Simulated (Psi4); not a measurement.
A dimer, CH3Cl ··· CF4 (SMILES CCl and FC(F)(F)F); the first 5 atoms form monomer A.

```
10

C     -0.1538    -0.0020     0.0027
Cl     1.6402     0.0217    -0.0286
H     -0.5009    -0.6535    -0.7935
H     -0.4738    -0.3776     0.9698
H     -0.5117     1.0115    -0.1504
F      0.8939     2.2014    -2.4405
C      1.5335     1.3995    -3.2804
F      2.8006     1.2890    -2.9065
F      0.9636     0.2024    -3.2695
F      1.4755     1.9055    -4.5044
```

### Question
What interaction energy does SAPT0/jun-cc-pVDZ, frozen core run with Psi4 1.11 give, and which attractive term is the largest?

### Answer
Total -0.24 kcal/mol: electrostatics -1.91, exchange 3.30, induction -0.16, dispersion -1.47. The most attractive term is electrostatics.
